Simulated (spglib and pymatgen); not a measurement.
**Nb$_{4}$SiTe$_{4}$ in Pbam**

Space group Pbam (No. 55); a = 10.9713 Å, b = 19.0343 Å, c = 4.8610 Å, α = 90.00°, β = 90.00°, γ = 90.00°

```csv
atom,site,symmetry,x,y,z
Nb,4h,..m,0.0635,0.1167,0.5000
Nb,4h,..m,0.2969,0.4641,0.5000
Nb,4g,..m,0.1882,0.0573,0.0000
Nb,4g,..m,0.4013,0.3919,0.0000
Si,4e,..2,0.0000,0.0000,0.2500
Te,4g,..m,0.1545,0.4381,0.0000
Te,4h,..m,0.3324,0.3161,0.5000
Te,4h,..m,0.3213,0.0975,0.5000
Te,4g,..m,0.1065,0.1994,0.0000
```

Question: Decompose the zone-centre vibrations into irreducible representations and say which are IR or Raman active.

Answer: Point group mmm, 36 atoms in the primitive cell, 108 modes. Γ = 17Ag + 17B1g + 10B2g + 10B3g + 9Au + 9B1u + 18B2u + 18B3u. Acoustic: B1u + B2u + B3u. IR active: 8B1u + 17B2u + 17B3u. Raman active: 17Ag + 17B1g + 10B2g + 10B3g. Silent: 9Au. (Labels as in phonopy's character tables, standard setting.)

Coordinates from mp-1232409 of the Materials Project (computed, not measured). (spglib and pymatgen; tolerance 0.01 Å.)
